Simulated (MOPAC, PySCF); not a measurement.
[Cd(OCH3)2], neutral singlet in the gas phase. 

Cartesian coordinates (Å):
```xyz
11

Cd     0.4007     0.2402    -0.0065
O      0.4481     1.1332    -1.7574
C     -0.6856     1.7278    -2.3260
H     -1.5263     1.0224    -2.4980
H     -0.4051     2.1334    -3.3168
H     -1.0880     2.5794    -1.7372
O      0.5680    -0.8326     1.6325
C      0.3555    -0.2913     2.9069
H      1.0388     0.5471     3.1602
H      0.5374    -1.0853     3.6561
H     -0.6817     0.0700     3.0731
```
Charge 0, spin multiplicity 1.

All levels are single points at this geometry (r2SCAN-D4/def2-SVP); Pople sets use spherical d functions. Orbital energies aren't observables, and empty levels follow the basis.

PM6 in MOPAC gives HOMO (eV) = -9.60.

**Question.** Estimate the HOMO (eV) from each of these levels: PBE-D3(BJ)/def2-TZVP in PySCF; TPSSh-D3(BJ)/def2-TZVP in PySCF; B3LYP/6-311+G** (LANL2DZ on Cd) in PySCF; M06-2X/6-31G* (LANL2DZ on Cd) in PySCF; PM3 in MOPAC.

**Answer.** 
```tsv
level	HOMO (eV)
PBE-D3(BJ)/def2-TZVP in PySCF	-5.67
TPSSh-D3(BJ)/def2-TZVP in PySCF	-6.35
B3LYP/6-311+G** (LANL2DZ on Cd) in PySCF	-6.92
M06-2X/6-31G* (LANL2DZ on Cd) in PySCF	-8.40
PM3 in MOPAC	-9.65
```
